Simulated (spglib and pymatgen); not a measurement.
Space group Pm-3m (No. 221); a = b = c = 3.8136 Å, α = β = γ = 90.00°

```
atom  site  symmetry       x       y       z
----  ----  --------  ------  ------  ------
Gd      1a      m-3m  0.0000  0.0000  0.0000
Tl      1b      m-3m  0.5000  0.5000  0.5000
```

**Question.** How many optical modes are there at Γ, of which symmetry, and which show in IR and Raman spectra?

**Answer.** Point group m-3m, 2 atoms in the primitive cell, 6 modes. Γ = 2T1u. Acoustic: T1u. IR active: T1u. Raman active: none. Silent: none. (Labels as in phonopy's character tables, standard setting.)

The structure is the DFT-relaxed one (GGA, GGA+U or r2SCAN) of Materials Project entry mp-19966. Worked out with spglib and pymatgen to 0.01 Å.
